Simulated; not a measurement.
Checking a run of the unnamed code on Mg6TiCu (Amm2, 8 atoms in the cell). The aim is a self-consistent single point with DFT, LDA (PW92), plane waves, default PAW files made with PBE.

Cell that was meant: a = 4.8545 Å, b = 6.2183 Å, c = 6.2183 Å, α = 59.22°, β = 90.00°, γ = 90.00°.

Part of the input:

Input for the unnamed code:
```yaml
    - { symbol: Ti, position: [0.50000000, 0.67765000, 0.67765000], spin: 1.0 }
    - { symbol: Cu, position: [0.00000000, 0.81617000, 0.81617000] }
basis:
  ecutwfc: 145.0
kpoints:
  mp_grid:
    grid: [6, 5, 5]
```

The program printed (abridged):

```
   [... lines left out ...]
PAW frozen core: Cu, regenerated for the run's functional, and the local potential with it
Initial density: superposition of atomic densities (chi_scale 0.1, normalization cell, long waves kept (reshape's long-wave potential 0.02 eV rms))
Starting moments: Σ|m| = 1 μB on 1 of 8 sites
Initial wavefunctions: pseudopotential atomic-orbital guess
Eigensolver: davidson
Functional: x = slater, c = lda
SCF iter   1: F=—  HF=-20269.230634 eV  |F-HF|=—  |Δ(HF+E_count)|=         —  Δρ=4.14e-1 (↑4.14e-1 ↓4.13e-1)  dr2=9.75e2  dr2_m=4.45e-1  M=0.049 μB ∫|m|=0.102 μB  β_m=0.30  ethr=3.10e-3  ⟨swp⟩=7.0  Hψ=15473  notcnv=0
Mixer restart at iter 1: flushing history
all-band conjugate gradients solve this SCF's bands
preconditioner: auto → Kerker (q_TF=auto, 2.480 Å⁻¹)
   [... lines left out ...]
SCF iter  14: F=—  HF=-20169.115427 eV  |F-HF|=—  |Δ(HF+E_count)|=   5.61e-9  Δρ=1.30e-6 (↑1.30e-6 ↓1.08e-6)  dr2=1.11e-8  dr2_m=5.87e-10  M=1.365 μB ∫|m|=1.478 μB  β_m=0.99  ethr=1.13e-10  ⟨swp⟩=2.0  Hψ=5022  notcnv=0  defer=239
SCF iter  15: F=-20169.115427 eV  HF=-20169.115427 eV  |F-HF|=9.69e-9  |Δ(HF+E_count)|=  7.20e-10  Δρ=9.66e-7 (↑9.66e-7 ↓5.39e-7)  dr2=1.08e-8  dr2_m=8.58e-11  M=1.365 μB ∫|m|=1.478 μB  ethr=1.22e-11  ⟨swp⟩=7.1  Hψ=14242  notcnv=0
SCF 1 converged in 15 iterations: F = -20169.115427 eV  dr2 = 1.08e-8
Magnetization: 1.3654 μB (46.1827 up, 44.8173 down)
Absolute magnetization: 1.4795 μB (∫|ρ↑−ρ↓|, with the PAW one-centre terms)
Spin contamination: 0.0488 ħ² per cell (⟨S²⟩ above its minimum at these occupations)
Per-site moments (μB) at R_I (Å): [(0.016899281957029885, 1.1943064926882385), (0.016899281957029957, 1.1943064926882385), (-0.0035018347490435495, 1.244559033781029), (0.017936292083970216, 1.2192377651850002), (0.017936292083969584, [...]
Free energy (F): -20169.115427 eV
Internal energy: -20169.091152 eV  (E = F + TS)
E sigma→0 (E₀):  -20169.103290 eV
Entropy (-TS):   -0.024274 eV (-3.034 meV/atom)
Fermi energy:    6.968774 eV
--- Forces (eV/Å), atoms counted from 1 ---
   [... lines left out ...]
  atom   8  Cu     0.00000000     0.00000000    -0.37321492
--- Stress (GPa, compression-positive) ---
       -4.512429       0.000000       0.000000
        0.000000      -3.243408       0.000000
        0.000000       0.000000      11.392687
  P = ⅓ Tr σ = 1.2123 GPa (12.123 kbar)
  The stress holds the Pulay correction. Without it, at fixed plane waves, as pw.x and ABINIT print it: P = -915.2294 GPa
```

**Question.** Is anything amiss in this input, and did it matter?

**Answer.** The run is not sound. The fault is a basis or grid far too coarse for these potentials. Far below the cutoff that the potentials were made for, the basis cannot represent the orbitals near the nuclei, and energies, forces and above all the stress go wrong. To fix it, restore the cutoff that the potentials need and check convergence. The run converged in 15 iterations without an error; against the sound input the free energy goes up by 30.7 eV/atom, the pressure goes from -3.59 to 1.21 GPa, the largest force goes from 0.246 to 0.593 eV/Å and the size of the net moment goes from 0.13 to 0.17 μB/atom. At a fixed set of plane waves, without the program's Pulay estimate, the pressure is -915.23 GPa against -3.60 GPa.

The sound input it was made from differs as follows (other fixes are possible):
```diff
-  ecutwfc: 145.0
+  ecutwfc: 420.0
```

With that input, the run converged in 17 iterations: free energy E − TS (on the zero of these files) -20414.4326 eV; Fermi level (on the code's own zero) 7.15 eV; pressure -3.59 GPa; largest force (vector length) 0.246 eV/Å; size of the cell's spin moment 1.01 μB (DFT, LDA (PW92), plane waves, default PAW files made with PBE).

On the sound input: the starting cell comes from a database of computed structures (which also holds hypothetical and non-ambient phases and stackings), without a prior relaxation at this level. With one magnetic atom in the cell only a parallel order is possible. With a pressure of about -4 GPa the cell is away from its equilibrium volume at this level. The unnamed code's pressure includes its estimate of the finite-basis (Pulay) stress.
